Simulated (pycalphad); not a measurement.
All values are pycalphad results on the COST 507 light-alloy database (1999) (1 atm), not direct measurements. The data set is of 1999 and partly superseded. Phase fractions are per mole of atoms.

Task: Give the equilibrium state of Al-0.34Sn (at.%) at 652 °C.

Result: FCC_A1, fraction 0.779, with 0.05 Sn at.%; LIQUID, fraction 0.221, with 1.4 Sn at.%.

Task: Give the equilibrium state of Al-0.34Sn (at.%) at 202 °C.

Result: 
```
T = 475.00 K, P = 101325 Pa, N = 1 mol of atoms
G = -14595 J/mol, H = 4527 J/mol, S = 40.26 J/(mol K)  (SER reference)
chemical potentials (J/mol): Al -14557, Sn -25578
phase             fraction      x(Al)      x(Sn)
FCC_A1              0.9966     1.0000   1.95e-05
BCT_A5              0.0034     0.0071     0.9929
```

FCC_A1 is fcc; BCT_A5 is bct (Sn).
